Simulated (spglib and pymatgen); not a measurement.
InSb₂Se₄Br: one structure

An unreduced description of a crystal follows.

```
CELL_PARAMETERS angstrom
     -4.59963    -2.02961   -10.85983
     10.66068     2.02961     0.00000
     15.26030     0.00000    10.85983
ATOMIC_POSITIONS crystal
  Br 0.34089 0.44266 0.39266
  Br 0.19077 0.29254 0.18612
  In 0.98921 0.09098 0.95269
  In 0.54245 0.64422 0.62609
  Sb 0.49754 0.59931 0.24037
  Sb 0.15231 0.25408 0.58553
  Sb 0.03412 0.13589 0.33841
  Sb 0.37935 0.48112 0.99325
  Se 0.08535 0.18712 0.82665
  Se 0.44631 0.54808 0.75213
  Se 0.68904 0.79081 0.19009
  Se 0.58432 0.68609 0.96887
  Se 0.94734 0.04911 0.60991
  Se 0.84262 0.94439 0.38869
  Se 0.63127 0.73304 0.50065
  Se 0.90039 0.00216 0.07813
```

Task: Determine the space group and list the independent atoms.

Result: Monoclinic, point group 2/m, Pearson symbol mS32; the primitive cell holds 16 atoms. Sites, in one of the equivalent choices of origin:

Space group C2/m (No. 12); a = 21.3213 Å, b = 4.0592 Å, c = 12.4367 Å, α = γ = 90.00°, β = 119.17°

| atom | site | symmetry | x | y | z |
|---|---|---|---|---|---|
| In | 4i | m | 0.3367 | 0.0000 | 0.5601 |
| Sb | 4i | m | 0.2039 | 0.5000 | 0.0903 |
| Sb | 4i | m | 0.0490 | 0.0000 | 0.7807 |
| Se | 4i | m | 0.0993 | 0.0000 | 0.0225 |
| Se | 4i | m | 0.3205 | 0.0000 | 0.1390 |
| Se | 4i | m | 0.0373 | 0.5000 | 0.2177 |
| Se | 4i | m | 0.2113 | 0.0000 | 0.3458 |
| Br | 4i | m | 0.1033 | 0.0000 | 0.5282 |

Coordinates from mp-570321 of the Materials Project (computed, not measured). By spglib and pymatgen, symprec 0.01 Å.
